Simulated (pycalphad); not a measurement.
## Phase fractions of Mg-3.742Al-0.8035Cu (wt.%)

All values are pycalphad results on the COST 507 light-alloy database (1999) (1 atm), not direct measurements. These are 1990s assessments: newer ones move some temperatures and phases. Phase fractions are per mole of atoms. Kinetics are ignored, which matters at the lower temperatures.

```json
[
 {"T (°C)": "652", "liquid": "1.000", "hcp": "-", "LAVES_C15": "-", "LAVES_C36": "-", "QPHASE": "-", "TAU": "-", "ALMG_GAMMA": "-"},
 {"T (°C)": "627", "liquid": "0.917", "hcp": "0.083", "LAVES_C15": "-", "LAVES_C36": "-", "QPHASE": "-", "TAU": "-", "ALMG_GAMMA": "-"},
 {"T (°C)": "602", "liquid": "0.279", "hcp": "0.721", "LAVES_C15": "-", "LAVES_C36": "-", "QPHASE": "-", "TAU": "-", "ALMG_GAMMA": "-"},
 {"T (°C)": "577", "liquid": "0.121", "hcp": "0.879", "LAVES_C15": "-", "LAVES_C36": "-", "QPHASE": "-", "TAU": "-", "ALMG_GAMMA": "-"},
 {"T (°C)": "552", "liquid": "0.068", "hcp": "0.932", "LAVES_C15": "-", "LAVES_C36": "-", "QPHASE": "-", "TAU": "-", "ALMG_GAMMA": "-"},
 {"T (°C)": "527", "liquid": "0.046", "hcp": "0.954", "LAVES_C15": "-", "LAVES_C36": "-", "QPHASE": "-", "TAU": "-", "ALMG_GAMMA": "-"},
 {"T (°C)": "502", "liquid": "-", "hcp": "0.992", "LAVES_C15": "0.008", "LAVES_C36": "-", "QPHASE": "-", "TAU": "-", "ALMG_GAMMA": "-"},
 {"T (°C)": "477", "liquid": "-", "hcp": "0.991", "LAVES_C15": "-", "LAVES_C36": "0.009", "QPHASE": "-", "TAU": "-", "ALMG_GAMMA": "-"},
 {"T (°C)": "452", "liquid": "-", "hcp": "0.990", "LAVES_C15": "-", "LAVES_C36": "0.010", "QPHASE": "-", "TAU": "-", "ALMG_GAMMA": "-"},
 {"T (°C)": "427", "liquid": "-", "hcp": "0.990", "LAVES_C15": "-", "LAVES_C36": "0.010", "QPHASE": "-", "TAU": "-", "ALMG_GAMMA": "-"},
 {"T (°C)": "402", "liquid": "-", "hcp": "0.990", "LAVES_C15": "-", "LAVES_C36": "0.010", "QPHASE": "-", "TAU": "-", "ALMG_GAMMA": "-"},
 {"T (°C)": "377", "liquid": "-", "hcp": "0.990", "LAVES_C15": "-", "LAVES_C36": "0.010", "QPHASE": "-", "TAU": "-", "ALMG_GAMMA": "-"},
 {"T (°C)": "352", "liquid": "-", "hcp": "0.988", "LAVES_C15": "-", "LAVES_C36": "0.007", "QPHASE": "0.005", "TAU": "-", "ALMG_GAMMA": "-"},
 {"T (°C)": "327", "liquid": "-", "hcp": "0.983", "LAVES_C15": "-", "LAVES_C36": "-", "QPHASE": "0.017", "TAU": "-", "ALMG_GAMMA": "-"},
 {"T (°C)": "302", "liquid": "-", "hcp": "0.983", "LAVES_C15": "-", "LAVES_C36": "-", "QPHASE": "0.017", "TAU": "-", "ALMG_GAMMA": "-"},
 {"T (°C)": "277", "liquid": "-", "hcp": "0.983", "LAVES_C15": "-", "LAVES_C36": "-", "QPHASE": "0.017", "TAU": "-", "ALMG_GAMMA": "-"},
 {"T (°C)": "252", "liquid": "-", "hcp": "0.983", "LAVES_C15": "-", "LAVES_C36": "-", "QPHASE": "0.017", "TAU": "-", "ALMG_GAMMA": "-"},
 {"T (°C)": "227", "liquid": "-", "hcp": "0.983", "LAVES_C15": "-", "LAVES_C36": "-", "QPHASE": "0.015", "TAU": "0.002", "ALMG_GAMMA": "-"},
 {"T (°C)": "202", "liquid": "-", "hcp": "0.973", "LAVES_C15": "-", "LAVES_C36": "-", "QPHASE": "-", "TAU": "0.027", "ALMG_GAMMA": "-"},
 {"T (°C)": "177", "liquid": "-", "hcp": "0.971", "LAVES_C15": "-", "LAVES_C36": "-", "QPHASE": "-", "TAU": "0.029", "ALMG_GAMMA": "-"},
 {"T (°C)": "152", "liquid": "-", "hcp": "0.965", "LAVES_C15": "-", "LAVES_C36": "-", "QPHASE": "-", "TAU": "0.031", "ALMG_GAMMA": "0.005"},
 {"T (°C)": "127", "liquid": "-", "hcp": "0.955", "LAVES_C15": "-", "LAVES_C36": "-", "QPHASE": "-", "TAU": "0.031", "ALMG_GAMMA": "0.015"},
 {"T (°C)": "102", "liquid": "-", "hcp": "0.946", "LAVES_C15": "-", "LAVES_C36": "-", "QPHASE": "-", "TAU": "0.031", "ALMG_GAMMA": "0.023"},
 {"T (°C)": "77", "liquid": "-", "hcp": "0.940", "LAVES_C15": "-", "LAVES_C36": "-", "QPHASE": "-", "TAU": "0.031", "ALMG_GAMMA": "0.030"}
]
```

Database names, with the compositions (at.%) that they take in these runs: LAVES_C15: Cu 36 Mg 34 Al 30; LAVES_C36: Al 34-37 Mg 33 Cu 30-32; QPHASE: Al 44 Mg 38 Cu 19; TAU: Al 48-50 Mg 40 Cu 10-12; ALMG_GAMMA: Mg 59 Al 41.
